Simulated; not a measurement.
Molecule: Li3, net charge 0, doublet state. It need not be the lowest isomer of its formula. 
Coordinates optimised at B3LYP-D3(BJ)/def2-TZVP:
SMILES: [Li][Li][Li]
```xyz
3

Li    -1.1991    -0.8538     0.0158
Li     1.5842    -0.9560    -0.0058
Li    -0.3851     1.8097    -0.0100
```
Charge 0, spin multiplicity 2.

Task: Give the harmonic wavenumbers at B3LYP-D3(BJ)/def2-TZVP (finite differences of forces, unscaled).

Result: 150, 190, 319 cm⁻¹. Zero-point energy 0.9 kcal/mol.

Task: From these and the geometry, give the ideal-gas thermochemistry at 298.15 K and 1 atm (rigid rotor, harmonic oscillator).

Result: Point group C2v, rotational symmetry number 2. Rotational constants 22.4, 12.63, 8.079 GHz. S(trans) 35.04, S(rot) 21.09, S(vib) 6.21, S(elec, spin only) 1.38, S 63.7 cal/(mol K). H(298) - H(0) 3.38 kcal/mol; G - E(el) -14.7 kcal/mol.
